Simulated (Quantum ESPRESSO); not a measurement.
# Electric field gradients in Cs3SbF6

```xyz
10
Lattice="0.0000 5.0515 5.0515 5.0515 0.0000 5.0515 5.0515 5.0515 0.0000" Properties=species:S:1:pos:R:3 pbc="T T T"
Cs     7.5773     7.5773     7.5773
Cs     2.5258     2.5258     2.5258
Cs     5.0515     5.0515     5.0515
Sb     0.0000     0.0000     0.0000
F      2.2136     5.0515     5.0515
F      7.8895     5.0515     5.0515
F      5.0515     2.2136     5.0515
F      5.0515     7.8895     5.0515
F      5.0515     5.0515     2.2136
F      5.0515     5.0515     7.8895
```
The geometry is a computed Materials Project entry, not a measured one. It is Cs3SbF6 in Fm-3m; whether this form has been observed was not checked. Stability against distortions was not tested.

Convention: |Vzz| is the largest principal value, η_Q = (Vxx − Vyy)/Vzz, |C_Q| = |eQVzz/h|. Cores are frozen. Against all-electron runs on small test molecules, this scheme's |Vzz| missed by −6 to +4 % (−29 % in KF) on F. The structure is static (0 K, no zero-point motion).

Quadrupole moments taken as inputs (sizes, barn, from the tables of PySCF and pymatgen): ¹³³Cs 0.00343, ¹²¹Sb 0.543.

Problem. What do the calculations give at each independent site (field gradients by the PAW reconstruction of the field gradient on a scalar-relativistic PBE ground state (a modified build of Quantum ESPRESSO, JTH datasets), 22.5 Ha, k-mesh 4×4×4 through Γ)?

Solution. 
```tsv
site	site symmetry	Vzz (a.u.)	η_Q	∣C_Q∣ (MHz)
Cs1 (atoms 1, 2)	-43m	0	–	0 (¹³³Cs)
Cs2 (atom 3)	m-3m	0	–	0 (¹³³Cs)
Sb (atom 4)	m-3m	0	–	0 (¹²¹Sb)
F (atoms 5, 6, 7, 8, 9, 10)	4mm	0.459	0.00	–
```
